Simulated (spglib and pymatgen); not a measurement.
# Li$_{2}$SnF$_{6}$: a form to analyse

Space group P-31m (No. 162); a = 4.910 Å, b = 4.910 Å, c = 4.538 Å, α = 90.00°, β = 90.00°, γ = 120.00°

```csv
atom,site,symmetry,x,y,z
Li,2d,3.2,0.3333,0.6667,0.5000
Sn,1a,-3.m,0.0000,0.0000,0.0000
F,6k,..m,0.3291,0.3291,0.2550
```

Q: List the strongest reflections for neutron radiation (λ = 1.5401 Å).

A: Simulated powder pattern, neutron, λ = 1.5401 Å (kinematic, ideal powder, no thermal factors, coherent scattering alone; the 30 strongest lines at most, above 1 %, up to 2θ = 90°):

```
2θ (°)  I/Imax (%)                     hkl
------  ----------  ----------------------
19.54          5.8                  (0001)
20.87           14              (1 0 -1 0)
28.74          3.8              (1 0 -1 1)
36.56           14              (1 1 -2 0)
39.68           19                  (0002)
41.79          100  (1 1 -2 1)+(2 -1 -1 1)
42.47          2.5              (2 0 -2 0)
45.25          5.2              (1 0 -1 2)
47.16          1.6              (2 0 -2 1)
55.05           24  (2 -1 -1 2)+(1 1 -2 2)
57.26          3.7              (2 1 -3 0)
59.52          4.8              (2 0 -2 2)
61.11          2.3  (2 1 -3 1)+(3 -1 -2 1)
61.20          1.6                  (0003)
65.82           32              (3 0 -3 0)
69.39          3.7              (3 0 -3 1)
71.92          6.2  (3 -1 -2 2)+(2 1 -3 2)
73.45           39  (2 -1 -1 3)+(1 1 -2 3)
77.72          4.2              (2 2 -4 0)
79.68           38              (3 0 -3 2)
81.07           37  (4 -2 -2 1)+(2 2 -4 1)
81.54          3.4              (3 1 -4 0)
84.86          1.5  (4 -1 -3 1)+(3 1 -4 1)
85.49          7.8                  (0004)
88.71          1.4  (3 -1 -2 3)+(2 1 -3 3)
89.26          2.6              (1 0 -1 4)
```

The structure is the DFT-relaxed one (GGA, GGA+U or r2SCAN) of Materials Project entry mp-1205739. (spglib and pymatgen; tolerance 0.01 Å.)
